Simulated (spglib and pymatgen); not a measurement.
Pr$_{4}$MgRu structure problem

A powder of Pr4MgRu is cubic.

Simulated powder pattern, Cu Kα, λ = 1.54184 Å (kinematic, ideal powder, no thermal factors, no anomalous dispersion; the 18 strongest lines at most, above 1 %, up to 2θ = 90°):

```
2θ (°)  I/Imax (%)
------  ----------
10.79           27
27.37           46
30.84           58
32.76          100
35.76           38
37.46          8.0
45.61           11
49.28           11
52.75           16
54.84           54
56.07           15
65.37           12
67.21          9.7
68.31           13
79.56         10.0
81.28           11
82.30           16
84.00           16
```

Index the lines and give the lattice centring and cell parameters.

Centring F, a = 14.205 Å, b = 14.205 Å, c = 14.205 Å, α = 90.00°, β = 90.00°, γ = 90.00°. Lines: 10.79° (111), 27.37° (331), 30.84° (422), 32.76° (511)+(333), 35.76° (440), 37.46° (531), 45.61° (551)+(711), 49.28° (553)+(731), 52.75° (733), 54.84° (822)+(660), 56.07° (555)+(751), 65.37° (933)+(755), 67.21° (10 2 0)+(862), 68.31° (951)+(773), 79.56° (973)+(11 3 3), 81.28° (884)+(12 0 0), 82.30° (11 5 1)+(777), 84.00° (10 6 4)+(12 2 2). The structure behind the pattern has space group F-43m (No. 216); the lines alone need not fix it.

Coordinates from mp-605873 of the Materials Project (computed, not measured). By spglib and pymatgen, symprec 0.01 Å.
